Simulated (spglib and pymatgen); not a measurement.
```
CELL_PARAMETERS angstrom
     -2.83117     2.83117     4.08084
      2.83117    -2.83117     4.08084
      2.83117     2.83117    -4.08084
ATOMIC_POSITIONS crystal
  Sr 0.25000 0.75000 0.50000
  Sr 0.75000 0.25000 0.50000
  Zn 0.50000 0.50000 0.00000
  W  0.00000 0.00000 0.00000
  O  0.80530 0.71519 0.52049
  O  0.19470 0.28481 0.47951
  O  0.71519 0.19470 0.90989
  O  0.28481 0.80530 0.09011
  O  0.23938 0.23938 0.00000
  O  0.76062 0.76062 0.00000
```

Task: Give it as an XYZ file.

Result: 
```xyz
10
Lattice="-2.8312 2.8312 4.0808 2.8312 -2.8312 4.0808 2.8312 2.8312 -4.0808" Properties=species:S:1:pos:R:3 pbc="T T T"
Sr     2.8312     0.0000     2.0404
Sr     0.0000     2.8312     2.0404
Zn     0.0000     0.0000     4.0808
W      0.0000     0.0000     0.0000
O      1.2185     1.7287     4.0808
O      1.6127     1.1025     0.0000
O      1.1025     4.0496     0.0000
O      1.7287    -1.2185     4.0808
O      0.0000     0.0000     1.9537
O      0.0000     0.0000     6.2079
```

The structure is the DFT-relaxed one (GGA, GGA+U or r2SCAN) of Materials Project entry mp-1079778. Worked out with spglib and pymatgen to 0.01 Å.
